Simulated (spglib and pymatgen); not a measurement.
Space group Cmcm (No. 63); a = 6.9436 Å, b = 11.3282 Å, c = 8.6513 Å, α = β = γ = 90.00°

```tsv
atom	site	symmetry	x	y	z
Zr	4c	m2m	0.0000	0.1913	0.2500
Tl	4b	2/m..	0.0000	0.5000	0.0000
Cd	4c	m2m	0.0000	0.1920	0.7500
F	8f	m..	0.0000	0.2009	0.0137
F	8g	..m	0.2955	0.1406	0.2500
F	8g	..m	0.1767	0.3466	0.2500
F	4c	m2m	0.0000	0.0094	0.2500
```

Question: How many optical modes are there at Γ, of which symmetry, and which show in IR and Raman spectra?

Answer: Point group mmm, 20 atoms in the primitive cell, 60 modes. Γ = 9Ag + 8B1g + 3B2g + 7B3g + 4Au + 9B1u + 11B2u + 9B3u. Acoustic: B1u + B2u + B3u. IR active: 8B1u + 10B2u + 8B3u. Raman active: 9Ag + 8B1g + 3B2g + 7B3g. Silent: 4Au. (Labels as in phonopy's character tables, standard setting.)

Question: Which tensor components does the point group allow?

Answer: 
```
Property                                                                               Result
------------------------  -------------------------------------------------------------------
Point group                                                                               mmm
Centre of inversion                                                                       yes
Chiral (Sohncke) group                                                                     no
Spontaneous polarisation                                                            forbidden
Dielectric tensor                                       3 independent; non-zero ε11, ε22, ε33
Piezoelectric tensor                                                                 all zero
Elastic tensor            9 independent; non-zero C11, C12, C13, C22, C23, C33, C44, C55, C66
```

(Cartesian frame: a along x, b in the xy plane; Voigt indices.)

Coordinates from mp-561423 of the Materials Project (computed, not measured). By spglib and pymatgen, symprec 0.01 Å.
